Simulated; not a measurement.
# ZrPbO3 in P4mm

```cif
data_O3PbZr
_chemical_formula_sum 'Zr1 Pb1 O3'
_space_group_name_H-M_alt 'P4mm'
_space_group_IT_number 99
_space_group_name_Hall 'P 4 -2'
_cell_length_a 4.16220
_cell_length_b 4.16220
_cell_length_c 4.32136
_cell_angle_alpha 90.000
_cell_angle_beta 90.000
_cell_angle_gamma 90.000
loop_
_atom_site_label
_atom_site_type_symbol
_atom_site_symmetry_multiplicity
_atom_site_Wyckoff_symbol
_atom_site_fract_x
_atom_site_fract_y
_atom_site_fract_z
_atom_site_occupancy
Zr1 Zr 1 b 0.50000 0.50000 0.44639 1
Pb1 Pb 1 a 0.00000 0.00000 0.01868 1
O1 O 1 b 0.50000 0.50000 0.90323 1
O2 O 2 c 0.00000 0.50000 0.36885 1
```

Do the factor-group analysis of the Γ-point phonons.

Point group 4mm, 5 atoms in the primitive cell, 15 modes. Γ = 4A1 + B1 + 5E. Acoustic: A1 + E. IR active: 3A1 + 4E. Raman active: 3A1 + B1 + 4E. Silent: none. (Labels as in phonopy's character tables, standard setting.)

State what symmetry allows for the dielectric, piezoelectric and elastic tensors.


```
Property                                                                                Value
------------------------  -------------------------------------------------------------------
Point group                                                                               4mm
Centre of inversion                                                                        no
Chiral (Sohncke) group                                                                     no
Spontaneous polarisation                                                allowed, components z
Dielectric tensor                                       2 independent; non-zero ε11, ε22, ε33
Piezoelectric tensor                          3 independent; non-zero d15, d24, d31, d32, d33
Elastic tensor            6 independent; non-zero C11, C12, C13, C22, C23, C33, C44, C55, C66
```

(Cartesian frame: a along x, b in the xy plane; Voigt indices.)

Relaxed structure: PBE, not spin-polarised, no dispersion term. These elements were put into this structure type; it need not be a real phase. Worked out with spglib and pymatgen to 0.01 Å.
